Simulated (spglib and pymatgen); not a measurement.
# CrCoO₄ in Cmcm

Space group Cmcm (No. 63); a = 5.4341 Å, b = 7.9692 Å, c = 5.8685 Å, α = β = γ = 90.00°

```
atom  site  symmetry       x       y       z
----  ----  --------  ------  ------  ------
Cr      4c       m2m  0.0000  0.6410  0.2500
Co      4a     2/m..  0.0000  0.0000  0.0000
O       8f       m..  0.0000  0.2358  0.5261
O       8g       ..m  0.2341  0.0193  0.2500
```

### Question
Expand the sites to the full conventional cell.

### Answer
24 atoms, in fractional coordinates:

```json
[
 {"atom": "Cr", "x": "0.0000", "y": "0.3590", "z": "0.7500"},
 {"atom": "Cr", "x": "0.0000", "y": "0.6410", "z": "0.2500"},
 {"atom": "Cr", "x": "0.5000", "y": "0.1410", "z": "0.2500"},
 {"atom": "Cr", "x": "0.5000", "y": "0.8590", "z": "0.7500"},
 {"atom": "Co", "x": "0.0000", "y": "0.0000", "z": "0.0000"},
 {"atom": "Co", "x": "0.0000", "y": "0.0000", "z": "0.5000"},
 {"atom": "Co", "x": "0.5000", "y": "0.5000", "z": "0.0000"},
 {"atom": "Co", "x": "0.5000", "y": "0.5000", "z": "0.5000"},
 {"atom": "O", "x": "0.0000", "y": "0.2358", "z": "0.5261"},
 {"atom": "O", "x": "0.0000", "y": "0.2358", "z": "0.9739"},
 {"atom": "O", "x": "0.0000", "y": "0.7642", "z": "0.0261"},
 {"atom": "O", "x": "0.0000", "y": "0.7642", "z": "0.4739"},
 {"atom": "O", "x": "0.5000", "y": "0.2642", "z": "0.0261"},
 {"atom": "O", "x": "0.5000", "y": "0.2642", "z": "0.4739"},
 {"atom": "O", "x": "0.5000", "y": "0.7358", "z": "0.5261"},
 {"atom": "O", "x": "0.5000", "y": "0.7358", "z": "0.9739"},
 {"atom": "O", "x": "0.2341", "y": "0.0193", "z": "0.2500"},
 {"atom": "O", "x": "0.2341", "y": "0.9807", "z": "0.7500"},
 {"atom": "O", "x": "0.2659", "y": "0.4807", "z": "0.7500"},
 {"atom": "O", "x": "0.2659", "y": "0.5193", "z": "0.2500"},
 {"atom": "O", "x": "0.7341", "y": "0.4807", "z": "0.7500"},
 {"atom": "O", "x": "0.7341", "y": "0.5193", "z": "0.2500"},
 {"atom": "O", "x": "0.7659", "y": "0.0193", "z": "0.2500"},
 {"atom": "O", "x": "0.7659", "y": "0.9807", "z": "0.7500"}
]
```

Coordinates from mp-18788 of the Materials Project (computed, not measured). Analysis: spglib and pymatgen, 0.01 Å.
